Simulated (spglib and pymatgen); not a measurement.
Space group Amm2 (No. 38); a = 3.8631 Å, b = 4.5090 Å, c = 6.0589 Å, α = β = γ = 90.00°

| atom | site | symmetry | x | y | z |
|---|---|---|---|---|---|
| Ce | 2a | mm2 | 0.0000 | 0.0000 | 0.9934 |
| Ni | 2b | mm2 | 0.5000 | 0.5000 | 0.0989 |
| C | 4e | m.. | 0.5000 | 0.1526 | 0.2897 |

All Ni atoms are moved by 0.15 Å along [111], the rest is kept.

Task: What space group results, and how do the sites split?

Result: Triclinic, point group 1 (order 1, from 4), Pearson symbol aP4. Sites in one of the equivalent settings:

Space group P1 (No. 1); a = b = 3.776 Å, c = 3.863 Å, α = β = 90.00°, γ = 106.69°

```tsv
atom	site	symmetry	x	y	z
Ce	1a	1	0.0066	0.9934	0.0000
Ni	1a	1	0.3657	0.5989	0.4823
C	1a	1	0.5577	0.1370	0.5000
C	1a	1	0.8630	0.4423	0.5000
```

Structure: Materials Project mp-19741, relaxed with DFT. Analysis: spglib and pymatgen, 0.01 Å.
